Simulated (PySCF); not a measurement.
Gas-phase reaction: 2 BBr₃ + 2 Cl₂ → 3 Br₂ + 2 BCl₂

Computed with PySCF and rigid-rotor harmonic-oscillator thermochemistry at 1 bar. † marks an energy on the PBE0/def2-TZVP geometry and frequencies; other levels use their own. MP2 freezes the core. 6-31G* has spherical d functions here. Open shells (unrestricted): BCl₂ (multiplicity 2); the rest are closed-shell singlets. B3LYP is the form with VWN-RPA correlation. Br: all electrons, no relativistic terms. MP2 isn't extrapolated to the basis-set limit; its ΔH°(298 K) is 452.7 kJ in def2-SVP and 496.4 kJ in def2-TZVPP. The harmonic model lacks anharmonicity and excited electronic states, which grow with temperature; levels with a mode under 35 cm⁻¹ are left out.

ΔH° and ΔS° at 298 K: B3LYP/6-31G* 380 kJ, 181 J/K; B3LYP/def2-TZVP† 393 kJ, 182 J/K; BLYP/def2-TZVP† 375 kJ, 182 J/K; HF/6-31G* 296 kJ, 184 J/K; M06-2X/def2-TZVP† 427 kJ, 182 J/K; MP2/def2-SVP† 453 kJ, 182 J/K.

**Question.** With the heat capacities included, give log10 K (1 bar) at 500, 800, 1000, 1600, 2500 K from B3LYP/6-31G*, B3LYP/def2-TZVP†, BLYP/def2-TZVP†, HF/6-31G*, M06-2X/def2-TZVP†, MP2/def2-SVP†.

**Answer.** 
| T (K) | B3LYP/6-31G* | B3LYP/def2-TZVP† | BLYP/def2-TZVP† | HF/6-31G* | M06-2X/def2-TZVP† | MP2/def2-SVP† |
|---|---|---|---|---|---|---|
| 500 | -30.2 | -31.5 | -29.7 | -21.4 | -35.2 | -37.8 |
| 800 | -15.5 | -16.3 | -15.1 | -9.9 | -18.5 | -20.2 |
| 1000 | -10.6 | -11.2 | -10.3 | -6.1 | -13.0 | -14.4 |
| 1600 | -3.4 | -3.7 | -3.1 | -0.5 | -4.9 | -5.7 |
| 2500 | 0.9 | 0.7 | 1.0 | 2.8 | -0.1 | -0.6 |
